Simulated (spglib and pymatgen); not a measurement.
The cell below is in an arbitrary setting: basis, origin, orientation and order of atoms are not standard.

```cif
data_CrCs2F6
_chemical_formula_sum 'Cr1 Cs2 F6'
_space_group_name_H-M_alt 'P 1'
_space_group_IT_number 1
_cell_length_a 6.47837
_cell_length_b 11.22086
_cell_length_c 9.16179
_cell_angle_alpha 144.736
_cell_angle_beta 45.000
_cell_angle_gamma 150.000
loop_
_space_group_symop_operation_xyz
  'x, y, z'
loop_
_atom_site_label
_atom_site_type_symbol
_atom_site_fract_x
_atom_site_fract_y
_atom_site_fract_z
_atom_site_occupancy
Cr1 Cr 0.44595 0.68881 0.95337 1
Cs1 Cs 0.44595 0.18881 0.70337 1
Cs2 Cs 0.44595 0.18881 0.20337 1
F1 F 0.03701 0.68881 0.15784 1
F2 F 0.44595 0.68881 0.15784 1
F3 F 0.85489 0.68881 0.74890 1
F4 F 0.03701 0.27987 0.74890 1
F5 F 0.44595 0.68881 0.74890 1
F6 F 0.85489 0.09775 0.15784 1
```

Task: Reduce this cell to its standard setting and name the space group.

Result: Cubic, point group m-3m, Pearson symbol cF36; the primitive cell holds 9 atoms. Sites, in one of the equivalent choices of origin:

Space group Fm-3m (No. 225); a = b = c = 9.1618 Å, α = β = γ = 90.00°

```csv
atom,site,symmetry,x,y,z
Cs,8c,-43m,0.2500,0.2500,0.2500
Cr,4a,m-3m,0.0000,0.0000,0.0000
F,24e,4m.m,0.0000,0.0000,0.2045
```

Coordinates from mp-557324 of the Materials Project (computed, not measured). Analysis: spglib and pymatgen, 0.01 Å.
